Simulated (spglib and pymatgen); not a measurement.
The cell below is in an arbitrary setting: basis, origin, orientation and order of atoms are not standard.

```
CELL_PARAMETERS angstrom
     12.55805    -2.11440     0.73631
      9.79906    -1.25696    -4.94681
     10.38863     3.64798    -0.91705
ATOMIC_POSITIONS crystal
  Cs 0.75509 0.88973 0.81284
  Cs 0.91270 0.57451 0.49762
  Cs 0.32393 0.75205 0.67516
  Cs 0.16632 0.06727 0.99038
  F  0.85277 0.69438 0.16748
  F  0.43505 0.10363 0.45292
  F  0.64397 0.11198 0.46127
  F  0.64397 0.53815 0.03509
  F  0.85277 0.24436 0.61749
  F  0.30278 0.24436 0.16748
  F  0.86123 0.10363 0.02674
  F  0.22625 0.94740 0.32053
  F  0.43505 0.52980 0.02674
  F  0.21779 0.53815 0.46127
  F  0.22625 0.39742 0.87052
  F  0.77624 0.39742 0.32053
  Mn 0.03951 0.32089 0.24400
  Mn 0.53951 0.32089 0.24400
  Na 0.44313 0.51365 0.43677
  Na 0.63589 0.12813 0.05124
```

Task: Reduce this cell to its standard setting and name the space group.

Result: Trigonal, point group -3m, Pearson symbol hR20; the primitive cell holds 20 atoms. Sites, in one of the equivalent choices of origin:

Space group R-3m, hexagonal axes (No. 166); a = 6.375 Å, b = 6.375 Å, c = 31.252 Å, α = 90.00°, β = 90.00°, γ = 120.00°

```json
[
 {"atom": "Cs", "site": "6c", "symmetry": "3m", "x": "0.0000", "y": "0.0000", "z": "0.1268"},
 {"atom": "Cs", "site": "6c", "symmetry": "3m", "x": "0.0000", "y": "0.0000", "z": "0.2844"},
 {"atom": "Na", "site": "6c", "symmetry": "3m", "x": "0.0000", "y": "0.0000", "z": "0.4036"},
 {"atom": "Mn", "site": "3b", "symmetry": "-3m", "x": "0.0000", "y": "0.0000", "z": "0.5000"},
 {"atom": "Mn", "site": "3a", "symmetry": "-3m", "x": "0.0000", "y": "0.0000", "z": "0.0000"},
 {"atom": "F", "site": "18h", "symmetry": ".m", "x": "0.1500", "y": "0.3000", "z": "0.0367"},
 {"atom": "F", "site": "18h", "symmetry": ".m", "x": "0.0492", "y": "0.5246", "z": "0.1291"}
]
```

Structure: Materials Project mp-554858, relaxed with DFT. Analysis: spglib and pymatgen, 0.01 Å.
